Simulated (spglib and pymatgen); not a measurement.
An unreduced description of a crystal follows.

```
CELL_PARAMETERS angstrom
      0.00000    -4.15090    15.23224
      2.07545     2.07545    -7.61612
      0.00000     0.00000    15.23224
ATOMIC_POSITIONS crystal
  Ba 0.17048 0.10468 0.56269
  Ba 0.17048 0.10468 0.31073
  Zn 0.17048 0.10468 0.93671
```

Problem. What is the symmetry of this crystal? Give space group, standard cell and sites.

Solution. Tetragonal, point group 4/mmm, Pearson symbol tI6; the primitive cell holds 3 atoms. Sites, in one of the equivalent choices of origin:

Space group I4/mmm (No. 139); a = b = 4.1509 Å, c = 15.2322 Å, α = β = γ = 90.00°

```csv
atom,site,symmetry,x,y,z
Ba,4e,4mm,0.0000,0.0000,0.3740
Zn,2a,4/mmm,0.0000,0.0000,0.0000
```

Coordinates from mp-1018178 of the Materials Project (computed, not measured). Worked out with spglib and pymatgen to 0.01 Å.
